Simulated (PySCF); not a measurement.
Gas-phase reaction: 2 H + CCl3 → CH2Cl + 2 Cl

Energies from PySCF, thermal terms from the rigid-rotor harmonic-oscillator model, ideal gas at 1 bar. † marks an energy on the PBE0/def2-TZVP geometry and frequencies; other levels use their own. CCSD(T) freezes the core. Open shells (unrestricted): H (multiplicity 2), CCl3 (multiplicity 2), CH2Cl (multiplicity 2), Cl (multiplicity 2). Spin-orbit splitting is ignored; it lowers the true energy and changes the entropy of Cl. CH2Cl: computed as isolated molecules; such fragments, hydroxides, amides, oligomers or adducts are transient or little studied in the gas. CCSD(T) isn't extrapolated to the basis-set limit.

PBE0/def2-TZVP gives ΔH°(298 K) = -122 kJ.

What do PBE/def2-TZVP†, CCSD(T)/def2-SVP†, CCSD(T)/def2-TZVPP† give?

PBE/def2-TZVP†: -93 kJ; CCSD(T)/def2-SVP†: -185 kJ; CCSD(T)/def2-TZVPP†: -168 kJ. For scale, ΔH°(298 K) is -122 kJ at this level, -135 kJ at ωB97M-V/def2-TZVP†, and runs from -256 to -34 kJ over the 20 levels computed († marks an energy on the PBE0/def2-TZVP geometry).
